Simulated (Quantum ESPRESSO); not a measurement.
## Quick settings and what they miss: YMg7 (P1, 8 atoms in the cell)

Self-consistent single point.

```yaml
crystal:
  lattice:
    - [6.58606, 0.00000, 0.00000]
    - [-3.29303, 5.70369, 0.00000]
    - [0.00000, 0.00000, 5.15444]
  atoms:
    - { symbol: Y, position: [0.00684, 0.00730, 0.01049] }
    - { symbol: Mg, position: [0.00655, 0.50399, 0.98815] }
    - { symbol: Mg, position: [0.48986, 0.99211, 0.00192] }
    - { symbol: Mg, position: [0.49694, 0.49682, 0.00163] }
    - { symbol: Mg, position: [0.17219, 0.83618, 0.50710] }
    - { symbol: Mg, position: [0.65879, 0.82819, 0.50597] }
    - { symbol: Mg, position: [0.17489, 0.34599, 0.48771] }
    - { symbol: Mg, position: [0.66060, 0.32276, 0.49702] }
```

Computed with PBEsol, SSSP 1.1.2 efficiency (PBE) pseudopotentials (plane waves; Quantum ESPRESSO 7.5).

Base settings: ecutwfc = 40 Ry; ecutrho = 320 Ry; occupations = smearing; smearing = cold; degauss = 0.0073499 Ry; input_dft = pbesol; potentials = {Y: Y_pbe_v1.uspp.F.UPF, Mg: Mg.pbe-n-kjpaw_psl.0.3.0.UPF}; K_POINTS = automatic 3 3 4 0 0 0; conv_thr = 1e-10 Ry.

Tight run (finer mesh or higher cutoff; not a proven limit): ecutwfc: 40 Ry → 56 Ry; ecutrho: 320 Ry → 448 Ry; conv_thr: 1e-10 Ry → 7.3e-11 Ry; K_POINTS: automatic 3 3 4 0 0 0 → automatic 5 5 6 0 0 0. It gave Fermi level (on the code's own zero) 4.50 eV; pressure -0.38 GPa; largest force (vector length) 0.450 eV/Å.

Quick runs, as changes from the base:
- A: the base itself
- B: ecutwfc: 40 Ry → 20 Ry; ecutrho: 320 Ry → 160 Ry; degauss: 0.0073499 Ry → 0.0147 Ry; input_dft: pbesol → default; conv_thr: 1e-10 Ry → 7.3e-05 Ry; pseudopotentials: {Y: Y_pbe_v1.uspp.F.UPF, Mg: Mg.pbe-n-kjpaw_psl.0.3.0.UPF} → {Y: y_lda_v1.4.uspp.F.UPF, Mg: mg_lda_v1.4.uspp.F.UPF}; K_POINTS: automatic 3 3 4 0 0 0 → automatic 2 2 2 0 0 0 [LDA (PZ)]
- C: ecutwfc: 40 Ry → 28 Ry; ecutrho: 320 Ry → 224 Ry; conv_thr: 1e-10 Ry → 7.3e-06 Ry; K_POINTS: automatic 3 3 4 0 0 0 → automatic 4 4 4 1 1 1
- D: smearing: cold → fd; degauss: 0.0073499 Ry → 0.036749 Ry; input_dft: pbesol → default; conv_thr: 1e-10 Ry → 7.3e-06 Ry; pseudopotentials: {Y: Y_pbe_v1.uspp.F.UPF, Mg: Mg.pbe-n-kjpaw_psl.0.3.0.UPF} → {Y: y_lda_v1.4.uspp.F.UPF, Mg: mg_lda_v1.4.uspp.F.UPF}; K_POINTS: automatic 3 3 4 0 0 0 → automatic 4 4 4 0 0 0 [LDA (PZ)]
- E: ecutwfc: 40 Ry → 32 Ry; ecutrho: 320 Ry → 256 Ry; input_dft: pbesol → default; pseudopotentials: {Y: Y_pbe_v1.uspp.F.UPF, Mg: Mg.pbe-n-kjpaw_psl.0.3.0.UPF} → {Y: y_lda_v1.4.uspp.F.UPF, Mg: mg_lda_v1.4.uspp.F.UPF}; K_POINTS: automatic 3 3 4 0 0 0 → automatic 2 2 2 0 0 0 [LDA (PZ)]

Energies are extrapolated to zero smearing width, which holds to low order in the width alone (under cold and Methfessel-Paxton smearing the free energy itself is taken).

Dashes: energy of B, D, E, another energy zero; pressure of B, C, D, not trusted under this conv_thr with d or f elements; time of B, under 30 s.

† marks runs with another functional, U, potentials or spin treatment: their distance from the tight run is not a convergence error alone.

The count of work is k-points × plane waves × bands × iterations; it is no time. Core times come from one kind of shared machine and are given to one figure; runs under 30 s give none.

The starting cell comes from a database of computed structures (which also holds hypothetical and non-ambient phases and stackings), without a prior relaxation at this level. Its atoms were displaced at random from the sites of space group no. 187.

```csv
run,energy less tight (meV/atom),pressure less tight (GPa),largest miss in a force vector (eV/Å),count of work / tight,core time / tight (rough)
A,8.7,-0.09,0.095,0.15,0.2
B†,–,–,0.075,0.035,–
C,0.3,–,0.057,0.31,0.3
D†,–,–,0.079,0.44,0.5
E†,–,-4.49,0.090,0.13,0.2
```

Among the runs at the tight run's level, the energy misses run from 0.3 to 8.7 meV/atom.

Left out of this page: 1 run of the series outside the window shown, repeating another row's setting, or not comparable.
